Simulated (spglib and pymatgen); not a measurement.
```cif
data_Ce4Cr4O4Se8
_chemical_formula_sum 'Ce4 Cr4 Se8 O4'
_space_group_name_H-M_alt 'C2/m'
_space_group_IT_number 12
_space_group_name_Hall '-C 2y'
_cell_length_a 11.54161
_cell_length_b 3.92621
_cell_length_c 8.39456
_cell_angle_alpha 90.000
_cell_angle_beta 90.486
_cell_angle_gamma 90.000
loop_
_atom_site_label
_atom_site_type_symbol
_atom_site_symmetry_multiplicity
_atom_site_Wyckoff_symbol
_atom_site_fract_x
_atom_site_fract_y
_atom_site_fract_z
_atom_site_occupancy
Ce1 Ce 4 i 0.27194 0.50000 0.19183 1
Cr1 Cr 2 c 0.50000 0.50000 0.50000 1
Cr2 Cr 2 b 0.00000 0.50000 0.00000 1
Se1 Se 4 i 0.35452 0.00000 0.46423 1
Se2 Se 4 i 0.05220 0.00000 0.20334 1
O1 O 4 i 0.32756 0.00000 0.06301 1
```

Which lines does a powder of this crystal give with neutron radiation (λ = 1.5401 Å)?

Simulated powder pattern, neutron, λ = 1.5401 Å (kinematic, ideal powder, no thermal factors, coherent scattering alone; the 30 strongest lines at most, above 1 %, up to 2θ = 90°):

```tsv
2θ (°)	d (Å)	I/Imax (%)	hkl
31.95	2.798	45	(003)
32.09	2.786	82	(-1 1 2)
32.18	2.779	63	(112)
32.55	2.748	100	(310)
32.70	2.736	78	(-4 0 1)
34.36	2.607	93	(311)
35.50	2.526	26	(-2 0 3)
35.74	2.509	23	(203)
37.95	2.368	45	(402)
39.03	2.305	52	(-3 1 2)
40.35	2.233	76	(113)
46.11	1.967	42	(-3 1 3)
46.19	1.963	100	(020)
52.07	1.754	23	(-6 0 2)
52.44	1.743	33	(602)
55.17	1.663	63	(314)
56.49	1.627	67	(-5 1 3)
57.26	1.607	32	(023)
57.74	1.595	58	(-4 2 1)
60.37	1.532	54	(-1 1 5)
60.87	1.520	49	(710)
61.26	1.511	40	(422)
63.84	1.456	22	(-4 0 5)
72.13	1.308	28	(-6 2 2)
72.43	1.303	41	(622)
76.85	1.239	25	(330)
77.88	1.225	25	(331)
81.57	1.179	26	(133)
82.35	1.170	33	(-4 2 5)
89.21	1.097	41	(317)
```

The structure is the DFT-relaxed one (GGA, GGA+U or r2SCAN) of Materials Project entry mp-19375. (spglib and pymatgen; tolerance 0.01 Å.)
